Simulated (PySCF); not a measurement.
Gas-phase reaction: SiH₂ClNH₂ + 3 SiN + 3 Cl → 2 N₂ + 4 SiHCl

Method: PySCF energies (xtb for GFN2) plus ideal-gas RRHO corrections (1 bar). † marks an energy on the PBE0/def2-TZVP geometry and frequencies; other levels use their own. Open shells (unrestricted): SiN (multiplicity 2), Cl (multiplicity 2); the rest are closed-shell singlets. GFN2 has no spin-polarisation term. Spin-orbit splitting is ignored; it lowers the true energy and changes the entropy of Cl. SiH₂ClNH₂, SiHCl: computed as isolated molecules; such fragments, hydroxides, amides, oligomers or adducts are transient or little studied in the gas.

BLYP/def2-TZVP† gives ΔH°(298 K) = -1272 kJ.

Q: What do PBE/def2-TZVP†, PBE0/def2-QZVP†, GFN2-xTB give?

A: PBE/def2-TZVP†: -1316 kJ; PBE0/def2-QZVP†: -1321 kJ; GFN2-xTB: -761 kJ. For scale, ΔH°(298 K) is -1272 kJ at this level, -1406 kJ at ωB97M-V/def2-TZVP†, and runs from -1406 to -761 kJ over the 13 levels computed.
